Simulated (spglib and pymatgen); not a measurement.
Here is the system:

```yaml
crystal:
  lattice:
    - [8.11113, 0.00000, 0.00000]
    - [-4.05557, 7.02444, 0.00000]
    - [0.00000, 0.00000, 4.12000]
  atoms:
    - { symbol: Lu, position: [0.23343, 0.00000, 0.50000] }
    - { symbol: Lu, position: [0.76657, 0.76657, 0.50000] }
    - { symbol: Lu, position: [0.00000, 0.23343, 0.50000] }
    - { symbol: Lu, position: [0.61350, 0.00000, 0.00000] }
    - { symbol: Lu, position: [0.38650, 0.38650, 0.00000] }
    - { symbol: Lu, position: [0.00000, 0.61350, 0.00000] }
    - { symbol: Fe, position: [0.00000, 0.00000, 0.00000] }
    - { symbol: Bi, position: [0.33333, 0.66667, 0.50000] }
    - { symbol: Bi, position: [0.66667, 0.33333, 0.50000] }
```

Task: What is the symmetry of this crystal? Give space group, standard cell and sites.

Result: Hexagonal, point group -6m2, Pearson symbol hP9; the primitive cell holds 9 atoms. Sites, in one of the equivalent choices of origin:

Space group P-62m (No. 189); a = 8.111 Å, b = 8.111 Å, c = 4.120 Å, α = 90.00°, β = 90.00°, γ = 120.00°

```tsv
atom	site	symmetry	x	y	z
Lu	3g	m2m	0.7666	0.7666	0.5000
Lu	3f	m2m	0.0000	0.6135	0.0000
Fe	1a	-62m	0.0000	0.0000	0.0000
Bi	2d	-6..	0.3333	0.6667	0.5000
```

Structure: Materials Project mp-1205874, relaxed with DFT. (spglib and pymatgen; tolerance 0.01 Å.)
